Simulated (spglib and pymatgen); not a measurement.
Simulated powder pattern, Cu Kα1, λ = 1.54056 Å (kinematic, ideal powder, no thermal factors, no anomalous dispersion; the 14 strongest lines at most, above 1 %, up to 2θ = 90°):

| 2θ (°) | I/Imax (%) |
|---|---|
| 15.68 | 84 |
| 24.82 | 16 |
| 26.19 | 18 |
| 29.49 | 85 |
| 31.66 | 100 |
| 35.38 | 13 |
| 40.76 | 56 |
| 46.71 | 24 |
| 50.91 | 27 |
| 51.39 | 16 |
| 53.89 | 28 |
| 55.05 | 23 |
| 61.20 | 31 |
| 66.46 | 12 |

**Question.** Pick the candidate that matches the pattern.
(A) AuCl, I4₁/amd, origin choice 1 (No. 141), a = b = 6.9037 Å, c = 8.6408 Å, α = β = γ = 90.00°
(B) AuBr, I4₁/amd, origin choice 1 (No. 141), a = b = 7.1693 Å, c = 9.1679 Å, α = β = γ = 90.00°
(C) RbBr, Fm-3m (No. 225), a = b = c = 6.9119 Å, α = β = γ = 90.00°
(D) Au2S, Pn-3m, origin choice 1 (No. 224), a = b = c = 5.2740 Å, α = β = γ = 90.00°

**Answer.** B, AuBr, I4₁/amd, origin choice 1 (No. 141), a = b = 7.1693 Å, c = 9.1679 Å, α = β = γ = 90.00°

Other candidates: Au2S, DFT-relaxed, Materials Project mp-947; RbBr, DFT-relaxed, Materials Project mp-22867; AuCl, DFT-relaxed, Materials Project mp-32780.

Coordinates from mp-570140 of the Materials Project (computed, not measured). By spglib and pymatgen, symprec 0.01 Å.
